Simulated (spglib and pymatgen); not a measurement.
```
CELL_PARAMETERS angstrom
      2.10053    -8.25223     0.00000
      2.10053     8.25223     0.00000
      0.00000     0.00000     4.15735
ATOMIC_POSITIONS crystal
  Sm 0.89070 0.10930 0.75000
  Sm 0.10930 0.89070 0.25000
  Co 0.68237 0.31763 0.75000
  Co 0.31763 0.68237 0.25000
  Ge 0.54546 0.45454 0.75000
  Ge 0.45454 0.54546 0.25000
  Ge 0.25033 0.74967 0.75000
  Ge 0.74967 0.25033 0.25000
```

Task: Give it as an XYZ file.

Result: 
```xyz
8
Lattice="2.1005 -8.2522 0.0000 2.1005 8.2522 0.0000 0.0000 0.0000 4.1574" Properties=species:S:1:pos:R:3 pbc="T T T"
Sm     2.1005    -6.4483     3.1180
Sm     2.1005     6.4483     1.0393
Co     2.1005    -3.0099     3.1180
Co     2.1005     3.0099     1.0393
Ge     2.1005    -0.7503     3.1180
Ge     2.1005     0.7503     1.0393
Ge     2.1005     4.1207     3.1180
Ge     2.1005    -4.1207     1.0393
```

Structure: Materials Project mp-1078752, relaxed with DFT. Worked out with spglib and pymatgen to 0.01 Å.
